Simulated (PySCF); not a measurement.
Gas-phase reaction: B2H6 + 3 C4H10 (n-butane) = 2 B(CH3)3 + 3 C2H6

Computed with PySCF and rigid-rotor harmonic-oscillator thermochemistry at 1 bar. † marks an energy on the PBE0/def2-TZVP geometry and frequencies; other levels use their own. MP2 and CCSD(T) freeze the core. All species are closed-shell singlets. B3LYP is the form with VWN-RPA correlation. MP2 isn't extrapolated to the basis-set limit. CCSD(T) isn't extrapolated to the basis-set limit.

```csv
level,"ΔH°(298 K), kJ"
B3LYP/def2-TZVP†,-179
BLYP/def2-TZVP†,-190
CCSD(T)/def2-SVP†,-119
HF/def2-TZVP†,-203
M06-2X/def2-TZVP†,?
MP2/def2-SVP†,?
MP2/def2-TZVPP†,-135
PBE/def2-SVP,-130
PBE0/def2-SVP†,?
PBE0/def2-TZVP,-144
LDA/def2-TZVP†,?
```

### Question
Fill in the missing entries.

### Answer

- M06-2X/def2-TZVP†, ΔH°(298 K), kJ: -142
- MP2/def2-SVP†, ΔH°(298 K), kJ: -123
- PBE0/def2-SVP†, ΔH°(298 K), kJ: -134
- LDA/def2-TZVP†, ΔH°(298 K), kJ: -89
